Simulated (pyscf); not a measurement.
Structures and frequencies: ωB97X-D3(BJ)/def2-SVP in PySCF.

Task: Estimate by transition-state theory the rate constant of H₃C–Si(CH₃)(CH₃)–Cl (SMILES C[Si](C)(C)Cl) + CH₄ (SMILES C) -> H₃C–Si(CH₃)(CH₃)–CH₃ (SMILES C[Si](C)(C)C) + HCl (SMILES Cl) (singlet surface; Cl–Si, C–H broken, C–Si, Cl–H formed) at 900 K, with ωB97M-D3(BJ)/def2-TZVP energies (ideal gas, 1 atm, RRHO with modes under 100 cm⁻¹ raised to 100, one conformer, R ln 2 for chiral ones without a mode under 150 cm⁻¹; no tunnelling).

Result: The electronic barrier is 63.9 kcal/mol and the thermal terms add +26.9, so ΔG‡ = 90.8 kcal/mol. With k_BT/h = 1.88e+13 s⁻¹ and RT = 1.788 kcal/mol, and a volume of 1.23e-19 cm³ per molecule at 1 atm, k = 2.1e-28 cm³ molecule⁻¹ s⁻¹. Wigner's tunnelling factor for 413i cm⁻¹ would be 1.02. A shift of 1 kcal/mol in the barrier changes k by a factor 1.7. This is the saddle that the search found; another between the same sides may lie lower.
